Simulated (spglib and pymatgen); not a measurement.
This cell was written in a non-standard basis with a shifted origin.

```
BaH6C2SNO5
1.0
   -7.33645     6.88566    -9.65371
   -3.90002    -0.43904     9.65371
   -4.27208     6.44662     0.00000
Ba C H N O S
2 4 12 2 10 2
Direct
  0.30879   0.51123   0.68082
  0.07719   0.28423   0.52802
  0.68879   0.90243   0.70942
  0.91769   0.75423   0.35822
  0.46829   0.04123   0.85062
  0.69719   0.89303   0.49942
  0.91039   0.41363   0.43602
  0.27669   0.18443   0.56622
  0.54689   0.99473   0.40332
  0.86229   0.34423   0.07872
  0.20959   0.12803   0.11172
  0.10929   0.61103   0.64262
  0.52479   0.98893   0.22902
  0.86119   0.80653   0.97982
  0.47559   0.38183   0.77282
  0.17639   0.66743   0.09712
  0.52369   0.45123   0.13012
  0.83909   0.80073   0.80552
  0.87509   0.75313   0.55662
  0.51089   0.04233   0.65222
  0.06909   0.50583   0.24832
  0.89449   0.08353   0.13032
  0.50619   0.69563   0.71402
  0.35229   0.32973   0.40922
  0.87979   0.09983   0.49482
  0.57389   0.96903   0.26462
  0.81209   0.82643   0.94422
  0.03369   0.46573   0.79962
  0.31689   0.28963   0.96052
  0.49149   0.71193   0.07852
  0.40809   0.04043   0.12402
  0.97789   0.75503   0.08482
```

What is the symmetry of this crystal? Give space group, standard cell and sites.

Triclinic, point group -1, Pearson symbol aP32; the primitive cell holds 32 atoms. Sites, in one of the equivalent choices of origin:

Space group P-1 (No. 2); a = 6.9644 Å, b = 6.9862 Å, c = 10.1379 Å, α = 85.61°, β = 72.41°, γ = 67.33°

```csv
atom,site,symmetry,x,y,z
Ba,2i,1,0.1943,0.6922,0.4977
H,2i,1,0.5901,0.3564,0.2228
H,2i,1,0.6678,0.5455,0.2030
H,2i,1,0.0649,0.9510,0.2015
H,2i,1,0.2458,0.0239,0.2137
H,2i,1,0.2498,0.3472,0.2569
H,2i,1,0.0476,0.5436,0.2406
C,2i,1,0.3945,0.1008,0.5089
C,2i,1,0.3350,0.0215,0.8682
S,2i,1,0.1226,0.2347,0.9276
N,2i,1,0.5103,0.1343,0.1733
O,2i,1,0.4132,0.2726,0.5157
O,2i,1,0.2207,0.0772,0.5153
O,2i,1,0.6039,0.4641,0.2727
O,2i,1,0.1281,0.9800,0.2680
O,2i,1,0.1124,0.4589,0.3096
```

Coordinates from mp-1202239 of the Materials Project (computed, not measured). By spglib and pymatgen, symprec 0.01 Å.
